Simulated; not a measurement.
# Ag(110) / 3 layers Ir(110) / Ag(110): resistance against film thickness, part 3 of 3

Aim: what a thin film of another metal adds to the resistance, first Ag(110) / 3 layers Ir(110) / Ag(110).

unnamed code; plane-wave DFT, PBE, PAW files; ballistic transport by layer matching (Landauer), zero bias; PAW set soft_1 (the session's first sound run).

So far. Step 6 (With 10 layers, k-mesh 13×9×1, film layers 10): The conductance of the junction is 3.8e14 S/m², 4.6 % under the 3.9e14 S/m² of the last finished run, within the error estimates, leads' steps apart, of 8.7 and 8.9 %.

### Step 8. With 5 layers

A repeat with a changed input, to see how far the result depends on it.

This step: plane-wave DFT, PBE, PAW files; ballistic transport by layer matching (Landauer), zero bias; changed: output.transmission.e_range = [-3, 3], output.transmission.de = 0.1, output.transmission.temperature = 900.0; PAW set soft_1.

System of this step: Ag(110) / 5 layers Ir(110) / Ag(110). The cell holds 18 atoms: 13 Ag and 5 Ir. Its edges and angles: a = 2.889 Å, b = 4.086 Å, c = 24.773 Å, α = 90.0°, β = 90.0°, γ = 90.0°. It derives from Ag and Ir. Regions: lead, 13 atoms (13 Ag); films, 5 atoms (5 Ir). The structure is stacked along c, and the current runs across the ab planes.

The input, input.yaml:

```yaml
crystal:
  lattice:
    - [2.8893797293, 0.0, 0.0]
    - [0.0, 4.0862, 0.0]
    - [0.0, 0.0, 24.7730241035]
  atoms:
    - { symbol: Ag, position: [0.0, 0.0, 0.0291585286] }
    - { symbol: Ag, position: [0.5, 0.5, 0.0874755859] }
    - { symbol: Ag, position: [0.0, 0.0, 0.1457926431] }
    - { symbol: Ag, position: [0.5, 0.5, 0.2041097003] }
    - { symbol: Ag, position: [0.0, 0.0, 0.2624267576] }
    - { symbol: Ag, position: [0.5, 0.5, 0.3207438148] }
    - { symbol: Ir, position: [0.0, 0.0, 0.374090169] }
    - { symbol: Ir, position: [0.5, 0.5, 0.4224658202] }
    - { symbol: Ir, position: [0.0, 0.0, 0.4708414714] }
    - { symbol: Ir, position: [0.5, 0.5, 0.5192171226] }
    - { symbol: Ir, position: [0.0, 0.0, 0.5675927737] }
    - { symbol: Ag, position: [0.5, 0.5, 0.6209391279] }
    - { symbol: Ag, position: [0.0, 0.0, 0.6792561852] }
    - { symbol: Ag, position: [0.5, 0.5, 0.7375732424] }
    - { symbol: Ag, position: [0.0, 0.0, 0.7958902997] }
    - { symbol: Ag, position: [0.5, 0.5, 0.8542073569] }
    - { symbol: Ag, position: [0.0, 0.0, 0.9125244141] }
    - { symbol: Ag, position: [0.5, 0.5, 0.9708414714] }
kpoints:
  mp_grid: { grid: [13, 9, 1] }
hamiltonian:
  xc: pbe
  pseudopotentials: { kind: paw, paw: { folder: soft_1 } }
scf:
  occupations: { method: fermi_dirac, width: 0.1 }
output:
  transmission:
    leads: [[0, 1]]
    kmesh: [26, 18]
    e_range: [-3, 3]
    de: 0.1
    temperature: 900.0
  write_potential: true
  write_density: true
  volumetric_format: npy
```

Command:

```
$ dft run input.yaml --threads 4 --pin off --max-ram 8192MiB --backend cpu --events-out ev --progress --plain --runs-dir out
```

Numbers of over 12 decimals in the logs are rounded to 6 here.

What it wrote:

```text
[...]
Crystal: 18 atoms, lattice volume = 292.485 Å³
Basis set: ecut = 420 eV, 5703 PW (Γ)
Bands: 200, of which v1, the nominal top of the filled ones, is band 166 counted from 1 (165 counted from 0)
Symmetry: 8 space group operations
[...]
k-points: 35 of 117
[...]
SCF iter   1: F=—  HF=-158361.883727 eV  |F-HF|=—  |Δ(HF+E_count)|=         —  Δρ=6.25e-2  dr2=2.36e1  ethr=3.10e-3  ⟨swp⟩=4.4  Hψ=20833  notcnv=0  defer=267
[...]
SCF iter  12: F=-158358.424486 eV  HF=-158358.424486 eV  |F-HF|=8.81e-8  |Δ(HF+E_count)|=   3.02e-8  Δρ=1.38e-6  dr2=9.17e-8  ethr=3.01e-11  ⟨swp⟩=7.8  Hψ=24980  notcnv=0
SCF 1 converged in 12 iterations: F = -158358.424486 eV  dr2 = 9.17e-8
[...]
transmission: 532 of 5320 steps passed
transmission: 1064 of 5320 steps passed
[...]
transmission: 5320 of 5320 steps passed
SCF converged after 12 iterations
Free energy (F): -158358.424486 eV
[...]
Internal energy: -158358.077655 eV  (E = F + TS)
E sigma→0 (E₀):  -158358.251071 eV
Entropy (-TS):   -0.346831 eV (-19.268 meV/atom)
Fermi energy:    19.256296 eV
[...]
--- Band table (eV; the first three rows and the last of 35) ---
  k-point 0: bands = [... 162 lower, 17.9951, 18.3124, 18.5904, 18.7263, 18.7600, 19.0527, 19.7180, 19.7395, ... 30 higher]
  k-point 1: bands = [... 162 lower, 17.9415, 18.4953, 18.5198, 18.5847, 18.7626, 19.0370, 19.5032, 19.8576, ... 30 higher]
  k-point 2: bands = [... 162 lower, 17.9435, 17.9557, 18.3920, 18.6231, 18.8019, 18.8473, 18.9857, 19.2195, ... 30 higher]
  k-point 34: bands = [... 162 lower, 19.5247, 19.7770, 20.0222, 20.0357, 20.3055, 20.3761, 20.9248, 21.4741, ... 30 higher]
--- Transmission ---
  basis      : 101 plane waves across, 38 finite elements along
  points     : 140, standing for a mesh of 26 x 18
[...]
filled         : 13.6 meV under the level at which it is neutral
    channels       : 1.373932e0 a spin
[...]
slowest decay  : 0.0522 /Å at (0.0769, 0.5000)
  junction   : crystal 0 to crystal 0, -0.70 to 22.63 Å
    transmission   : 6.102308e-1 a spin
[...]
resistance     : 1.2832e-3 Ω µm² beyond half of each lead's own
```

It took 10 min on 4 threads of Intel Xeon Platinum 8223CL at 3.00GHz (Skylake/Cascade Lake), shared host; peak memory 2.2 GiB.

Numbers from this step:

```
free energy                                                                : -158358.4245 eV
energy at zero smearing                                                    : -158358.2511 eV
Fermi energy                                                               : 19.26 eV
step of the lead's potential                                               : 4 meV
ballistic conductance of the lead                                          : 9.03e14 S/m²
estimated errors of the lead's conductance                                 : 0, 4, 0.1 % (band edges, k-mesh, distance from neutral)
lead conductance per cell                                                  : 1.376 G₀
conductance of the junction                                                : 4.18e14 S/m²
junction conductance per cell                                              : 0.6375 G₀
estimated errors of the junction's conductance                             : 0.2, 0, 5.3, 1.9, 0.1 % (energy step, band edges, k-mesh, leads' steps, distance from neutral)
area resistance that the stack adds (contact term taken off, spin by spin) : 1.283 fΩ m²
```

Per spin. The transmission, zone mean by energy, zero at the Fermi level:

| energy (eV) | transmission, zone mean |
| --- | --- |
| -3.00 | 0.781 |
| -2.70 | 0.404 |
| -2.40 | 0.448 |
| -2.10 | 0.398 |
| -1.90 | 0.400 |
| -1.60 | 0.507 |
| -1.30 | 0.572 |
| -1.00 | 0.757 |
| -0.80 | 0.765 |
| -0.70 | 0.747 |
| -0.40 | 0.714 |
| -0.10 | 0.646 |
| 0.00 | 0.610 |
| 0.10 | 0.647 |
| 0.40 | 0.747 |
| 0.70 | 0.864 |
| 0.90 | 0.868 |
| 1.00 | 0.852 |
| 1.30 | 0.854 |
| 1.60 | 0.864 |
| 1.80 | 0.882 |
| 1.90 | 0.874 |
| 2.10 | 0.872 |
| 2.40 | 0.863 |
| 2.70 | 0.831 |
| 3.00 | 0.805 |

With the changed settings the conductance of the junction moves by 3.4 % from the earlier run's 4.0e14 S/m².

### Step 9. Outcome

```yaml
area_resistance_3_layers: 1.18 fΩ m²
area_resistance_5_layers: 1.36 fΩ m²
area_resistance_6_layers: 1.25 fΩ m²
area_resistance_8_layers: 1.43 fΩ m²
area_resistance_10_layers: 1.56 fΩ m²
```

The stack adds 1.2 fΩ m² with 3 layers and 1.6 fΩ m² with 10. From 5 layers on no step exceeds the two runs' error estimates together, as expected where only the two interfaces scatter; half the mean, 0.70 fΩ m², is a rough coherent figure for one interface. Atoms sit on ideal sites and aren't relaxed. Spin-orbit coupling is left out, which matters for Ir. The program's error estimates for the conductances, leads' steps apart, run from 7.1 to 8.9 %. The program's estimate of the error from the leads' steps alone runs to 970 %, although the steps are small; only longer leads would test it. Ir(110) is stretched by 6.4 % in plane to fit Ag(110), at its own atomic volume.

[Logs are printed without paths, hosts, clocks, repeated set-up lines and the standing remarks that a program may print on its own settings, such as how far it seeks lower states.]

[Hosts, paths, dates, database ids (printed as entryN), source tags and the programs' standing remarks are cut or masked in the printed files.]
